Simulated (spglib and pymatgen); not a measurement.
# K(PRh)$_{2}$: one structure

```
K(PRh)2
1.0
   -1.94991     1.94991     6.57708
    1.94991    -1.94991     6.57708
    1.94991     1.94991    -6.57708
K P Rh
1 2 2
Direct
  0.00000   0.00000   0.00000
  0.65369   0.65369   0.00000
  0.34631   0.34631   0.00000
  0.25000   0.75000   0.50000
  0.75000   0.25000   0.50000
```

Problem. Give the reciprocal lattice vectors (with 2π) and the volume of the Brillouin zone.

Solution. rows in 1/Å:
```
0.0000  1.6111  0.4777
1.6111  0.0000  0.4777
1.6111  1.6111  0.0000
```

Zone volume 2.480 Å⁻³.

Problem. Reduce the Γ-centred 8×8×8 Monkhorst–Pack mesh by symmetry and time reversal: how many points are left?

Solution. 59 of 512.

Structure: Materials Project mp-12098, relaxed with DFT. Worked out with spglib and pymatgen to 0.01 Å.
